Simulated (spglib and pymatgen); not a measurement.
```cif
data_Ba4F40Te8
_chemical_formula_sum 'Ba4 Te8 F40'
_space_group_name_H-M_alt 'C2/c'
_space_group_IT_number 15
_space_group_name_Hall '-C 2yc'
_cell_length_a 17.20741
_cell_length_b 4.83754
_cell_length_c 10.19947
_cell_angle_alpha 90.000
_cell_angle_beta 111.792
_cell_angle_gamma 90.000
loop_
_space_group_symop_operation_xyz
  'x, y, z'
  '-x, -y, -z'
  '-x, y, -z+1/2'
  'x, -y, z+1/2'
  'x+1/2, y+1/2, z'
  '-x+1/2, -y+1/2, -z'
  '-x+1/2, y+1/2, -z+1/2'
  'x+1/2, -y+1/2, z+1/2'
loop_
_atom_site_label
_atom_site_type_symbol
_atom_site_symmetry_multiplicity
_atom_site_Wyckoff_symbol
_atom_site_fract_x
_atom_site_fract_y
_atom_site_fract_z
_atom_site_occupancy
Ba1 Ba 4 e 0.00000 0.03838 0.25000 1
Te1 Te 8 f 0.15980 0.55468 0.06593 1
F1 F 8 f 0.29830 0.25488 0.25636 1
F2 F 8 f 0.10843 0.29170 0.15572 1
F3 F 8 f 0.42664 0.05986 0.12475 1
F4 F 8 f 0.16789 0.09813 0.46306 1
F5 F 8 f 0.06116 0.24294 0.55376 1
```

### Question
Treat the ions as point charges Ba +2, Te +4, F -1: what are the Madelung potentials and the lattice sum per formula unit?

### Answer
Ewald energy -218.31 eV per BaTe2F10 (-21063 kJ/mol). Potentials: Ba (4e) -20.37 V, Te (8f) -35.34 V, F (8f at 0.298, 0.255, 0.256) 13.73 V, F (8f at 0.108, 0.292, 0.156) 10.48 V, F (8f at 0.427, 0.060, 0.125) 9.77 V, F (8f at 0.168, 0.098, 0.463) 13.52 V, F (8f at 0.061, 0.243, 0.554) 9.09 V (zero of potential: the cell average). This is the point-charge term alone, without repulsion, polarisation or covalency.

Coordinates from mp-29177 of the Materials Project (computed, not measured). (spglib and pymatgen; tolerance 0.01 Å.)
